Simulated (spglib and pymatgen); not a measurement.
Simulated powder pattern, Cu Kα1, λ = 1.54056 Å (kinematic, ideal powder, no thermal factors, no anomalous dispersion; the 14 strongest lines at most, above 1 %, up to 2θ = 90°):

```
2θ (°)  I/Imax (%)
------  ----------
14.17           71
28.51          100
38.02           22
45.85           76
50.47           28
50.55           20
52.70          8.2
57.01          6.4
58.99           25
59.11          8.6
74.16          8.5
74.23           13
81.28          5.0
81.38           13
```

Q: To which candidate does the pattern belong?
(A) MnAu3, P6₃/mmc (No. 194), a = b = 5.7664 Å, c = 4.7444 Å, α = β = 90.00°, γ = 120.00°
(B) SnSe, Pnma (No. 62), a = 11.9859 Å, b = 4.2993 Å, c = 4.2789 Å, α = β = γ = 90.00°
(C) MnSe, P4/nmm, origin choice 1 (No. 129), a = b = 3.6133 Å, c = 6.2464 Å, α = β = γ = 90.00°
(D) MnPd3, P6₃/mmc (No. 194), a = b = 5.5381 Å, c = 4.5041 Å, α = β = 90.00°, γ = 120.00°

A: C, MnSe, P4/nmm, origin choice 1 (No. 129), a = b = 3.6133 Å, c = 6.2464 Å, α = β = γ = 90.00°

Other candidates: SnSe, DFT-relaxed, Materials Project mp-1179336; MnAu3, DFT-relaxed, Materials Project mp-1186010; MnPd3, DFT-relaxed, Materials Project mp-1186013.

Structure: Materials Project mp-604910, relaxed with DFT. (spglib and pymatgen; tolerance 0.01 Å.)
